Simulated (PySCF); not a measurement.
Gas-phase reaction: C4H8 (isobutene) = C2H6 + C2H2 (acetylene)

Computed with PySCF (xtb for GFN2) and rigid-rotor harmonic-oscillator thermochemistry at 1 bar. Table values come from the NASA 1993 polynomials. All species are closed-shell singlets.

GFN2-xTB gives ΔH°(298 K) = 175.3 kJ.

**Question.** What does PBE0/def2-TZVP give, and where does the table lie?

**Answer.** PBE0/def2-TZVP: 183.2 kJ. Table: 161.4 kJ.
